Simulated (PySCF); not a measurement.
Gas-phase reaction: SiS + 2 SiO2 → SO + 3 SiO

Computed with PySCF and rigid-rotor harmonic-oscillator thermochemistry at 1 bar. Table values come from the NASA 1993 polynomials. After a fit of one offset per element over all species, the range-separated, M06-2X, PBE0/def2-QZVP and CCSD(T)/def2-TZVPP enthalpies, where run, lie to one side of the table for SiO2 (+35 kJ/mol): a fault of the table's entry, another state or a shared error of the levels is possible; this was not checked at source. † marks an energy on the PBE0/def2-TZVP geometry and frequencies; other levels use their own. CCSD(T) freezes the core. Open shells (unrestricted): SO (multiplicity 3); the rest are closed-shell singlets. B3LYP is the form with VWN-RPA correlation. For this reaction the table lies outside the span of B3LYP, CCSD(T), M06-2X, MP2, PBE0, r2SCAN, ωB97M-V, ωB97X-V in their largest bases here; which side is off was not settled. CCSD(T) isn't extrapolated to the basis-set limit; its ΔH°(298 K) is 110.7 kJ in def2-SVP and 144.4 kJ in def2-TZVPP. The harmonic model lacks anharmonicity and excited electronic states, which grow with temperature; levels with a mode under 35 cm⁻¹ are left out. The table's entry may be an old estimate for SiS, SiO2, SO, SiO (not checked at source). Warning, large T1 diagnostic: SiO, SiO2, SiS (CCSD(T)/def2-SVP†, CCSD(T)/def2-TZVPP†).

```csv
level,"ΔH°(298 K), kJ",minus table,"ΔG°(2500 K), kJ"
table,208.7,-,-204.7
B3LYP/def2-TZVP†,128.8,-79.9,-268.7
CCSD(T)/def2-SVP†,110.7,-98.0,-286.7
CCSD(T)/def2-TZVPP†,144.4,-64.3,-253.1
HF/def2-TZVP†,54.8,-153.9,-342.7
PBE/def2-TZVP†,163.3,-45.4,-234.1
PBE0/def2-SVP†,154.0,-54.7,-243.5
PBE0/def2-TZVP,155.3,-53.4,-242.2
r2SCAN/def2-TZVP†,179.4,-29.3,-218.0
ωB97M-V/def2-TZVP†,129.8,-78.9,-267.7
ωB97X-V/def2-TZVP†,140.3,-68.4,-257.2
```
